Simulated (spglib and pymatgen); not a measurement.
# Rb₂S₅ in P2₁2₁2₁

```cif
data_Rb8S20
_chemical_formula_sum 'Rb8 S20'
_space_group_name_H-M_alt 'P212121'
_space_group_IT_number 19
_space_group_name_Hall 'P 2ac 2ab'
_cell_length_a 6.59739
_cell_length_b 6.81587
_cell_length_c 18.66638
_cell_angle_alpha 90.000
_cell_angle_beta 90.000
_cell_angle_gamma 90.000
loop_
_atom_site_label
_atom_site_type_symbol
_atom_site_symmetry_multiplicity
_atom_site_Wyckoff_symbol
_atom_site_fract_x
_atom_site_fract_y
_atom_site_fract_z
_atom_site_occupancy
Rb1 Rb 4 a 0.58252 0.20994 0.17558 1
Rb2 Rb 4 a 0.12171 0.07391 0.49210 1
S1 S 4 a 0.45682 0.20643 0.35006 1
S2 S 4 a 0.24689 0.62258 0.13901 1
S3 S 4 a 0.90882 0.07682 0.04002 1
S4 S 4 a 0.06900 0.08797 0.13365 1
S5 S 4 a 0.05662 0.82416 0.18870 1
```

Problem. How many optical modes are there at Γ, of which symmetry, and which show in IR and Raman spectra?

Solution. Point group 222, 28 atoms in the primitive cell, 84 modes. Γ = 21A + 21B1 + 21B2 + 21B3. Acoustic: B1 + B2 + B3. IR active: 20B1 + 20B2 + 20B3. Raman active: 21A + 20B1 + 20B2 + 20B3. Silent: none. (Labels as in phonopy's character tables, standard setting.)

Problem. Can this crystal be polar, piezoelectric or chiral, and how many independent tensor components has it?

Solution. 
| Property | Result |
|---|---|
| Point group | 222 |
| Centre of inversion | no |
| Chiral (Sohncke) group | yes |
| Spontaneous polarisation | forbidden |
| Dielectric tensor | 3 independent; non-zero ε11, ε22, ε33 |
| Piezoelectric tensor | 3 independent; non-zero d14, d25, d36 |
| Elastic tensor | 9 independent; non-zero C11, C12, C13, C22, C23, C33, C44, C55, C66 |

(Cartesian frame: a along x, b in the xy plane; Voigt indices.)

Structure: Materials Project mp-16911, relaxed with DFT. Analysis: spglib and pymatgen, 0.01 Å.
